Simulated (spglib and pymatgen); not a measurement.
Space group P-3m1 (No. 164); a = 3.7883 Å, b = 3.7883 Å, c = 5.8208 Å, α = 90.00°, β = 90.00°, γ = 120.00°

| atom | site | symmetry | x | y | z |
|---|---|---|---|---|---|
| Eu | 2d | 3m. | 0.3333 | 0.6667 | 0.2424 |
| O | 1a | -3m. | 0.0000 | 0.0000 | 0.0000 |
| O | 2d | 3m. | 0.6667 | 0.3333 | 0.3489 |

### Question
Do the factor-group analysis of the Γ-point phonons.

### Answer
Point group -3m, 5 atoms in the primitive cell, 15 modes. Γ = 2A1g + 2Eg + 3A2u + 3Eu. Acoustic: A2u + Eu. IR active: 2A2u + 2Eu. Raman active: 2A1g + 2Eg. Silent: none. (Labels as in phonopy's character tables, standard setting.)

### Question
Which tensor components does the point group allow?

### Answer
| Quantity | Value |
|---|---|
| Point group | -3m |
| Centre of inversion | yes |
| Chiral (Sohncke) group | no |
| Spontaneous polarisation | forbidden |
| Dielectric tensor | 2 independent; non-zero ε11, ε22, ε33 |
| Piezoelectric tensor | all zero |
| Elastic tensor | 6 independent; non-zero C11, C12, C13, C14, C22, C23, C24, C33, C44, C55, C56, C66 |

(Cartesian frame: a along x, b in the xy plane; Voigt indices.)

Structure: Materials Project mp-1017564, relaxed with DFT. (spglib and pymatgen; tolerance 0.01 Å.)
